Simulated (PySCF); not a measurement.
Gas-phase reaction: TeF₆ + H₂ = TeF₄ + 2 HF

Method: PySCF energies plus ideal-gas RRHO corrections (1 bar). † marks an energy on the PBE0/def2-TZVP geometry and frequencies. MP2 freezes the core. All species are closed-shell singlets. Te: scalar-relativistic def2 core potential, no spin-orbit coupling. MP2 isn't extrapolated to the basis-set limit; its ΔH°(298 K) is -127.2 kJ in def2-SVP and -119.4 kJ in def2-TZVPP. The harmonic model lacks anharmonicity and excited electronic states, which grow with temperature; levels with a mode under 35 cm⁻¹ are left out.

| level | ΔE electronic, kJ | ΔH°(298 K), kJ | ΔS°(298 K), J/K | ΔG°(800 K), kJ |
|---|---|---|---|---|
| MP2/def2-TZVPP† | -129 | -119 | 208 | -283 |
| PBE0/def2-SVP† | -159 | -149 | 208 | -313 |
| r2SCAN/def2-TZVP† | -82 | -72 | 208 | -235 |
| LDA/def2-TZVP† | -95 | -85 | 208 | -249 |
| ωB97X-V/def2-TZVP† | -94 | -84 | 208 | -248 |
ΔH° is lowest at PBE0/def2-SVP† and highest at r2SCAN/def2-TZVP†. No reference value is set beside these.
